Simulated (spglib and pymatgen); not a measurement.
Space group Fm-3m (No. 225); a = b = c = 8.615 Å, α = β = γ = 90.00°

```tsv
atom	site	symmetry	x	y	z
Rb	8c	-43m	0.2500	0.2500	0.2500
Na	4b	m-3m	0.5000	0.5000	0.5000
Fe	4a	m-3m	0.0000	0.0000	0.0000
F	24e	4m.m	0.0000	0.0000	0.2287
```

Problem. List all atoms of the conventional cell.

Solution. 40 atoms, in fractional coordinates:

```tsv
atom	x	y	z
Rb	0.2500	0.2500	0.2500
Rb	0.2500	0.2500	0.7500
Rb	0.2500	0.7500	0.2500
Rb	0.2500	0.7500	0.7500
Rb	0.7500	0.2500	0.2500
Rb	0.7500	0.2500	0.7500
Rb	0.7500	0.7500	0.2500
Rb	0.7500	0.7500	0.7500
Na	0.0000	0.0000	0.5000
Na	0.0000	0.5000	0.0000
Na	0.5000	0.0000	0.0000
Na	0.5000	0.5000	0.5000
Fe	0.0000	0.0000	0.0000
Fe	0.0000	0.5000	0.5000
Fe	0.5000	0.0000	0.5000
Fe	0.5000	0.5000	0.0000
F	0.0000	0.0000	0.2287
F	0.0000	0.0000	0.7713
F	0.0000	0.2287	0.0000
F	0.0000	0.2713	0.5000
F	0.0000	0.5000	0.2713
F	0.0000	0.5000	0.7287
F	0.0000	0.7287	0.5000
F	0.0000	0.7713	0.0000
F	0.2287	0.0000	0.0000
F	0.2287	0.5000	0.5000
F	0.2713	0.0000	0.5000
F	0.2713	0.5000	0.0000
F	0.5000	0.0000	0.2713
F	0.5000	0.0000	0.7287
F	0.5000	0.2287	0.5000
F	0.5000	0.2713	0.0000
F	0.5000	0.5000	0.2287
F	0.5000	0.5000	0.7713
F	0.5000	0.7287	0.0000
F	0.5000	0.7713	0.5000
F	0.7287	0.0000	0.5000
F	0.7287	0.5000	0.0000
F	0.7713	0.0000	0.0000
F	0.7713	0.5000	0.5000
```

Structure: Materials Project mp-558078, relaxed with DFT. Analysis: spglib and pymatgen, 0.01 Å.
